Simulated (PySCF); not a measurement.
Gas-phase reaction: 4 H3SiNH2 + F2 ⇌ 4 NH3 + 2 SiH + 2 SiH3F

Computed with PySCF and rigid-rotor harmonic-oscillator thermochemistry at 1 bar. † marks an energy on the PBE0/def2-TZVP geometry and frequencies; other levels use their own. MP2 freezes the core. 6-31G* has spherical d functions here. Open shells (unrestricted): SiH (multiplicity 2); the rest are closed-shell singlets. Spin-orbit splitting is ignored; it lowers the true energy and changes the entropy of SiH. B3LYP is the form with VWN-RPA correlation. H3SiNH2: computed as isolated molecules; such fragments, hydroxides, amides, oligomers or adducts are transient or little studied in the gas. MP2 isn't extrapolated to the basis-set limit.

```tsv
level	ΔH°(298 K), kJ
B3LYP/6-31G*	52
B3LYP/def2-TZVP†	___
HF/6-31G*	___
M06-2X/def2-TZVP†	___
MP2/def2-TZVPP†	42
PBE/def2-SVP	116
ωB97X-V/def2-TZVP†	95
```

Q: Complete the blanks.

A: 
- B3LYP/def2-TZVP†, ΔH°(298 K), kJ: 22
- HF/6-31G*, ΔH°(298 K), kJ: -98
- M06-2X/def2-TZVP†, ΔH°(298 K), kJ: 51
